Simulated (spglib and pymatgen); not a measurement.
Ta$_{4}$Co$_{2}$C: cubic, a = 11.6457 Å, b = 11.6457 Å, c = 11.6457 Å, α = 90.00°, β = 90.00°, γ = 90.00°.

Q: Give the spacings of the planes (3 -1 2) and (-1 1 3) and the angle between them.

A: d(3 -1 2) = 3.112 Å, d(-1 1 3) = 3.511 Å, angle between normals 80.7°; both lie in the zone [-5 -11 2].

Q: Give the spacings of the planes (102) and (1 -2 2) and the angle between them.

A: d(102) = 5.208 Å, d(1 -2 2) = 3.882 Å, angle between normals 41.8°; both lie in the zone [2 0 -1].

Q: Give the spacings of the planes (312) and (-1 3 2) and the angle between them.

A: d(312) = 3.112 Å, d(-1 3 2) = 3.112 Å, angle between normals 73.4°; both lie in the zone [-2 -4 5].

Coordinates from mp-1194051 of the Materials Project (computed, not measured). Analysis: spglib and pymatgen, 0.01 Å.
